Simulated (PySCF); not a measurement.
Ligand exchange on a metal centre used in film growth or etching (Zr F-OH). Isolated molecules, 0 K electronic values unless said otherwise. One relaxed conformer stands for each flexible species; it need not be the lowest.

The LUMO from two functionals at the same geometries (r2SCAN-D4/def2-SVP), both in PySCF: PBE-D3(BJ)/def2-TZVP and B3LYP-D3(BJ)/def2-TZVP. B3LYP has the VWN-RPA correlation part, as in Gaussian. 

| species | B3LYP-D3(BJ)/def2-TZVP (eV) |
|---|---|
| 0 of 4 F replaced by OH ([Zr(F)4]) | -1.67 |
| 1 of 4 F replaced by OH | -1.02 |
| 2 of 4 F replaced by OH | -0.70 |
| 3 of 4 F replaced by OH ([Zr(F)(OH)3]) | -0.49 |
| 4 of 4 F replaced by OH | -0.27 |

Task: What does PBE-D3(BJ)/def2-TZVP give for each?

Result: 
- 0 of 4 F replaced by OH ([Zr(F)4]): -2.26
- 1 of 4 F replaced by OH: -1.63
- 2 of 4 F replaced by OH: -1.09
- 3 of 4 F replaced by OH ([Zr(F)(OH)3]): -0.83
- 4 of 4 F replaced by OH: -0.63
Over these rows, drawn at random from the members with no instability flagged (it was tested for open shells, ions and some series alone), PBE minus B3LYP-D3(BJ): mean -0.46 eV, from -0.61 eV to -0.34 eV.
